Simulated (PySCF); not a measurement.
Gas-phase reaction: 2 CH3Cl ⇌ CH2Cl2 + CH4

Computed with PySCF and rigid-rotor harmonic-oscillator thermochemistry at 1 bar. Table values come from the NASA 1993 polynomials. † marks an energy on the PBE0/def2-TZVP geometry and frequencies. MP2 freezes the core. All species are closed-shell singlets. MP2 isn't extrapolated to the basis-set limit.

MP2/def2-SVP† gives ΔH°(298 K) = -8.8 kJ.

Task: What does M06-2X/def2-TZVP† give, and where does the table lie?

Result: M06-2X/def2-TZVP†: -1.4 kJ. Table: -6.0 kJ.
